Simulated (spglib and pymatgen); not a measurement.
LaMgCu structure problem

This cell was written in a non-standard basis with a shifted origin.

```cif
data_Cu3La3Mg3
_chemical_formula_sum 'Cu3 La3 Mg3'
_space_group_name_H-M_alt 'P 1'
_space_group_IT_number 1
_cell_length_a 8.80970
_cell_length_b 8.80969
_cell_length_c 4.02467
_cell_angle_alpha 117.184
_cell_angle_beta 62.816
_cell_angle_gamma 127.182
loop_
_space_group_symop_operation_xyz
  'x, y, z'
loop_
_atom_site_label
_atom_site_type_symbol
_atom_site_fract_x
_atom_site_fract_y
_atom_site_fract_z
_atom_site_occupancy
Cu1 Cu 0.13496 0.01126 0.89579 1
Cu2 Cu 0.46830 0.67793 0.72913 1
Cu3 Cu 0.80163 0.34460 0.06246 1
La1 La 0.71337 0.58967 0.89579 1
La2 La 0.13496 0.43285 0.31738 1
La3 La 0.55655 0.01126 0.47420 1
Mg1 Mg 0.13496 0.77857 0.16310 1
Mg2 Mg 0.90227 0.01126 0.62848 1
Mg3 Mg 0.36765 0.24395 0.39579 1
```

Question: Determine the space group and list the independent atoms.

Answer: Hexagonal, point group -6m2, Pearson symbol hP9; the primitive cell holds 9 atoms. Sites, in one of the equivalent choices of origin:

Space group P-62m (No. 189); a = 7.8366 Å, b = 7.8366 Å, c = 4.0247 Å, α = 90.00°, β = 90.00°, γ = 120.00°

| atom | site | symmetry | x | y | z |
|---|---|---|---|---|---|
| La | 3f | m2m | 0.0000 | 0.5784 | 0.0000 |
| Mg | 3g | m2m | 0.7673 | 0.7673 | 0.5000 |
| Cu | 2d | -6.. | 0.3333 | 0.6667 | 0.5000 |
| Cu | 1a | -62m | 0.0000 | 0.0000 | 0.0000 |

Structure: Materials Project mp-1206944, relaxed with DFT. Worked out with spglib and pymatgen to 0.01 Å.
